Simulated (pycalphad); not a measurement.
**Effect of Al content in Sn-Al**

Source of the numbers: pycalphad with the COST 507 light-alloy database (1999); pressure 1 atm. The database dates from 1999; later assessments differ in places, in temperatures and in the compounds included. Amounts are mole fractions of atoms.

Q: One of these alloys has its liquidus at 797 K, its solidus at 502 K, and holds liquid 0.82, fcc 0.18 at 720 K. Which?
A. Sn-64.5Al (at.%)
B. Sn-21.5Al (at.%)
C. Sn-43Al (at.%)
D. Sn-32.25Al (at.%)
E. Sn-16.13Al (at.%)

A: D, Sn-32.25Al (at.%). The others: Sn-16.13Al (at.%), liquidus 711, solidus 502; Sn-21.5Al (at.%), liquidus 746, solidus 502; Sn-43Al (at.%), liquidus 830, solidus 502; Sn-64.5Al (at.%), liquidus 860, solidus 502
